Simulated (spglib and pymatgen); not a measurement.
## BaGe3Pt in I4mm

Space group I4mm (No. 107); a = b = 4.5996 Å, c = 10.2915 Å, α = β = γ = 90.00°

| atom | site | symmetry | x | y | z |
|---|---|---|---|---|---|
| Ba | 2a | 4mm | 0.0000 | 0.0000 | 0.9999 |
| Ge | 4b | 2mm. | 0.0000 | 0.5000 | 0.2462 |
| Ge | 2a | 4mm | 0.0000 | 0.0000 | 0.6009 |
| Pt | 2a | 4mm | 0.0000 | 0.0000 | 0.3515 |

Q: List all atoms of the conventional cell.

A: 10 atoms, in fractional coordinates:

| atom | x | y | z |
|---|---|---|---|
| Ba | 0.0000 | 0.0000 | 0.9999 |
| Ba | 0.5000 | 0.5000 | 0.4999 |
| Ge | 0.0000 | 0.5000 | 0.2462 |
| Ge | 0.0000 | 0.5000 | 0.7462 |
| Ge | 0.5000 | 0.0000 | 0.2462 |
| Ge | 0.5000 | 0.0000 | 0.7462 |
| Ge | 0.0000 | 0.0000 | 0.6009 |
| Ge | 0.5000 | 0.5000 | 0.1009 |
| Pt | 0.0000 | 0.0000 | 0.3515 |
| Pt | 0.5000 | 0.5000 | 0.8515 |

Structure: Materials Project mp-22346, relaxed with DFT. Analysis: spglib and pymatgen, 0.01 Å.
